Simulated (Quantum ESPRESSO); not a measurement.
Field gradients of Rb2NaGaCl6 from the PAW reconstruction of the field gradient on a scalar-relativistic PBE ground state (a modified build of Quantum ESPRESSO, JTH datasets). The input of pw.x:

```
&CONTROL
  calculation = 'scf'
  prefix = 'x'
  pseudo_dir = './pseudo'
  outdir = './out'
  tprnfor = .true.
/
&SYSTEM
  ibrav = 0
  nat = 10
  ntyp = 4
  ecutwfc = 60
  ecutrho = 240
  occupations = 'fixed'
  nbnd = 45
/
&ELECTRONS
  conv_thr = 1e-11
/
ATOMIC_SPECIES
Rb 85.468 Rb.GGA_PBE-JTH.UPF
Na 22.990 Na.GGA_PBE-JTH.UPF
Ga 69.723 Ga.GGA_PBE-JTH.UPF
Cl 35.450 Cl.GGA_PBE-JTH.UPF
CELL_PARAMETERS angstrom
    0.000000000000     5.178905000000     5.178905000000
    5.178905000000     0.000000000000     5.178905000000
    5.178905000000     5.178905000000     0.000000000000
ATOMIC_POSITIONS crystal
Rb     0.750000000000     0.750000000000     0.750000000000
Rb     0.250000000000     0.250000000000     0.250000000000
Na     0.500000000000     0.500000000000     0.500000000000
Ga     0.000000000000     0.000000000000     0.000000000000
Cl     0.768340000000     0.231660000000     0.231660000000
Cl     0.231660000000     0.768340000000     0.768340000000
Cl     0.231660000000     0.768340000000     0.231660000000
Cl     0.768340000000     0.231660000000     0.768340000000
Cl     0.231660000000     0.231660000000     0.768340000000
Cl     0.768340000000     0.768340000000     0.231660000000
K_POINTS automatic
4 4 4 0 0 0
```
The geometry is a computed Materials Project entry, not a measured one. It is Rb2NaGaCl6 in Fm-3m; whether this form has been observed was not checked. Stability against distortions was not tested.

Vzz is the sum of three terms, each taken along its main axis: the smooth valence density, the ions (nucleus and frozen core) with the augmentation charges of all other spheres, and the all-electron minus smooth density in the atom's own sphere. The split hangs on the datasets.  Cores are frozen. Against all-electron runs on small test molecules, this scheme's |Vzz| missed by −3 to −9 % on Cl.

```
site                          smooth valence density  ions and other spheres  own sphere  Vzz (a.u.)
----------------------------  ----------------------  ----------------------  ----------  ----------
Cl (atoms 5, 6, 7, 8, 9, 10)                  -0.042                   0.147           ?           ?
```

Problem. Some entries are withheld; supply them.

Solution. 
- Cl (atoms 5, 6, 7, 8, 9, 10), own sphere: 1.330
- Cl (atoms 5, 6, 7, 8, 9, 10), Vzz (a.u.): 1.434
